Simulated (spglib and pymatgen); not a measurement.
Simulated powder pattern, Cu Kα1, λ = 1.54056 Å (kinematic, ideal powder, no thermal factors, no anomalous dispersion; the 14 strongest lines at most, above 1 %, up to 2θ = 90°):

```
2θ (°)  I/Imax (%)
------  ----------
25.35           25
29.36           18
33.93           82
37.10          100
39.17           27
44.68           25
45.25           25
45.47           23
54.37           14
59.43           22
61.36           14
65.48           15
71.58           20
73.35           12
```

### Question
Pick the candidate that matches the pattern.
A. Y(AlGe)2, P-3m1 (No. 164), a = b = 4.2909 Å, c = 6.6215 Å, α = β = 90.00°, γ = 120.00°
B. Y(AlCu)6, Immm (No. 71), a = 4.9847 Å, b = 8.5449 Å, c = 8.6838 Å, α = β = γ = 90.00°
C. YAlCu, P-62m (No. 189), a = b = 7.0197 Å, c = 4.0045 Å, α = β = 90.00°, γ = 120.00°
D. Y2Ga3Cu, P3m1 (No. 156), a = b = 4.3337 Å, c = 7.2821 Å, α = β = 90.00°, γ = 120.00°

### Answer
C, YAlCu, P-62m (No. 189), a = b = 7.0197 Å, c = 4.0045 Å, α = β = 90.00°, γ = 120.00°

Other candidates: Y(AlCu)6, DFT-relaxed, Materials Project mp-1216210; Y2Ga3Cu, DFT-relaxed, Materials Project mp-1216081; Y(AlGe)2, DFT-relaxed, Materials Project mp-10521.

Coordinates from mp-1079361 of the Materials Project (computed, not measured). (spglib and pymatgen; tolerance 0.01 Å.)
